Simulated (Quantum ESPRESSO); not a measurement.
Output of a Quantum ESPRESSO run (abridged):

```
     G-vector sticks info
     --------------------
     sticks:   dense  smooth     PW     G-vecs:    dense   smooth      PW
     Sum        1039    1039    313                22219    22219    3527

     bravais-lattice index     =            2
     lattice parameter (alat)  =       9.4172  a.u.
     unit-cell volume          =     208.7910 (a.u.)^3
     number of atoms/cell      =            2
     number of atomic types    =            2
     number of electrons       =        16.00
     number of Kohn-Sham states=           12
     kinetic-energy cutoff     =      85.0000  Ry
     charge density cutoff     =     340.0000  Ry
     scf convergence threshold =      1.0E-10
     mixing beta               =       0.7000
     number of iterations used =            8  plain     mixing
     Exchange-correlation= PBE
                           (   1   4   3   4   0   0   0)

     crystal axes: (cart. coord. in units of alat)
               a(1) = (  -0.500000   0.000000   0.500000 )
               a(2) = (   0.000000   0.500000   0.500000 )
               a(3) = (  -0.500000   0.500000   0.000000 )

     reciprocal axes: (cart. coord. in units 2 pi/alat)
               b(1) = ( -1.000000 -1.000000  1.000000 )
               b(2) = (  1.000000  1.000000  1.000000 )
               b(3) = ( -1.000000  1.000000 -1.000000 )

     ./Y.upf
     Pseudo is Norm-conserving + core correction, Zval = 11.0
     Using radial grid of 1766 points,  6 beta functions with:

     ./N.upf
     Pseudo is Norm-conserving + core correction, Zval =  5.0
     Using radial grid of 1058 points,  4 beta functions with:

     atomic species   valence    mass     pseudopotential
     Y                11.00    88.90580     Y ( 1.00)
     N                 5.00    14.00700     N ( 1.00)

     48 Sym. Ops., with inversion, found

     point group O_h (m-3m)
     there are 10 classes
   Cartesian axes

     site n.     atom                  positions (alat units)
         1        Y      tau(   1) = (   0.0000000   0.0000000   0.0000000  )
         2        N      tau(   2) = (  -0.5000000   0.5000000   0.5000000  )

   Crystallographic axes

     site n.     atom                  positions (cryst. coord.)
         1        Y      tau(   1) = (  0.0000000  0.0000000  0.0000000  )
         2        N      tau(   2) = (  0.5000000  0.5000000  0.5000000  )

     number of k points=    16  Gaussian smearing, width (Ry)=  0.0200
                       cart. coord. in units 2pi/alat
        k(    1) = (   0.0000000   0.0000000   0.0000000), wk =   0.0092593
        k(    2) = (  -0.1666667   0.1666667  -0.1666667), wk =   0.0740741
        k(    3) = (  -0.3333333   0.3333333  -0.3333333), wk =   0.0740741
   [... 13 lines left out ...]

     Dense  grid:    22219 G-vectors     FFT dimensions: (  40,  40,  40)

     Initial potential from superposition of free atoms

     starting charge      15.9955, renormalised to      16.0000

     Self-consistent Calculation

     iteration #  1     ecut=    85.00 Ry     beta= 0.70
     Davidson diagonalization with overlap

---- Real-time Memory Report at c_bands before calling an iterative solver
            53 MiB given to the printing process from OS
            28 MiB allocation reported by mallinfo(arena+hblkhd)
------------------
     ethr =  1.00E-02,  avg # of iterations =  2.1

     total energy              =    -102.17575155 Ry
     estimated scf accuracy    <       0.77833808 Ry

     iteration #  2     ecut=    85.00 Ry     beta= 0.70
     Davidson diagonalization with overlap

---- Real-time Memory Report at c_bands before calling an iterative solver
            62 MiB given to the printing process from OS
            34 MiB allocation reported by mallinfo(arena+hblkhd)
------------------
     ethr =  4.86E-03,  avg # of iterations =  3.6

     total energy              =    -102.15718675 Ry
     estimated scf accuracy    <       2.62609843 Ry

     iteration #  3     ecut=    85.00 Ry     beta= 0.70
     Davidson diagonalization with overlap

---- Real-time Memory Report at c_bands before calling an iterative solver
            64 MiB given to the printing process from OS
            35 MiB allocation reported by mallinfo(arena+hblkhd)
------------------
     ethr =  4.86E-03,  avg # of iterations =  2.9

     total energy              =    -102.58982457 Ry
     estimated scf accuracy    <       0.00875985 Ry

   [... 11 blocks of this kind left out ...]

     iteration # 15     ecut=    85.00 Ry     beta= 0.70
     Davidson diagonalization with overlap

---- Real-time Memory Report at c_bands before calling an iterative solver
            68 MiB given to the printing process from OS
            39 MiB allocation reported by mallinfo(arena+hblkhd)
------------------
     ethr =  3.16E-12,  avg # of iterations =  2.1

     total energy              =    -102.59478249 Ry
     estimated scf accuracy    <          1.0E-10 Ry

     iteration # 16     ecut=    85.00 Ry     beta= 0.70
     Davidson diagonalization with overlap

---- Real-time Memory Report at c_bands before calling an iterative solver
            68 MiB given to the printing process from OS
            39 MiB allocation reported by mallinfo(arena+hblkhd)
------------------
     ethr =  6.29E-13,  avg # of iterations =  3.1

     End of self-consistent calculation

          k = 0.0000 0.0000 0.0000 (  2733 PWs)   bands (ev):

   -29.6747  -9.3677  -9.3677  -9.3677  -1.3352  11.4020  11.4020  11.4020
    14.4517  14.4517  14.4517  15.0603

     occupation numbers
     1.0000   1.0000   1.0000   1.0000   1.0000   0.7764   0.7764   0.7764
     0.0000   0.0000   0.0000   0.0000

          k =-0.1667 0.1667-0.1667 (  2752 PWs)   bands (ev):

   -29.6520  -9.6162  -9.3857  -9.3857  -0.9560  10.0236  10.6674  10.6674
    14.6209  15.0518  15.0518  16.4313

     occupation numbers
     1.0000   1.0000   1.0000   1.0000   1.0000   1.0000   1.0000   1.0000
     0.0000   0.0000   0.0000   0.0000

   [... 14 blocks of this kind left out ...]

     the Fermi energy is    11.5482 ev

!    total energy              =    -102.59478249 Ry
     estimated scf accuracy    <          1.4E-14 Ry
     smearing contrib. (-TS)   =      -0.00026326 Ry
     internal energy E=F+TS    =    -102.59451923 Ry

     The total energy is F=E-TS. E is the sum of the following terms:
     one-electron contribution =      -9.85100132 Ry
     hartree contribution      =      13.15853510 Ry
     xc contribution           =     -22.09193742 Ry
     ewald contribution        =     -83.81011559 Ry

     convergence has been achieved in  16 iterations

     Forces acting on atoms (cartesian axes, Ry/au):

     atom    1 type  1   force =     0.00000000    0.00000000    0.00000000
     atom    2 type  2   force =     0.00000000    0.00000000    0.00000000

     Total force =     0.000000     Total SCF correction =     0.000000

          total   stress  (Ry/bohr**3)                   (kbar)     P=      -67.34
  -0.00045776  -0.00000000  -0.00000000          -67.34       -0.00       -0.00
  -0.00000000  -0.00045776   0.00000000           -0.00      -67.34        0.00
  -0.00000000   0.00000000  -0.00045776           -0.00        0.00      -67.34

   JOB DONE.
```

Q: Reconstruct the input of this run.

A: Other spellings and defaults could give the same log, and not every line can be read from it. The input that was run (DFT, PBE, plane waves, PseudoDojo standard norm-conserving (PBE) pseudopotentials):

```fortran
&CONTROL
    calculation = 'scf'
    outdir = './tmp/'
    pseudo_dir = './'
    verbosity = 'high'
    tprnfor = .true.
    tstress = .true.
/
&SYSTEM
    ibrav = 2
    A = 4.9833920000
    nat = 2
    ntyp = 2
    ecutwfc = 85
    occupations = 'smearing'
    smearing = 'gauss'
    degauss = 0.019992
/
&ELECTRONS
    conv_thr = 1.0d-10
    mixing_beta = 0.7
/
ATOMIC_SPECIES
Y     88.9058  Y.upf
N     14.0070  N.upf
ATOMIC_POSITIONS {crystal}
Y     0.0000000000    0.0000000000    0.0000000000
N     0.5000000000    0.5000000000    0.5000000000
K_POINTS {automatic}
6 6 6  0 0 0
```

The starting cell comes from a database of computed structures (which also holds hypothetical and non-ambient phases and stackings), without a prior relaxation at this level. Its lattice was rescaled by a random factor within 2.5 % of one. With a pressure of about -7 GPa the cell is away from its equilibrium volume at this level.
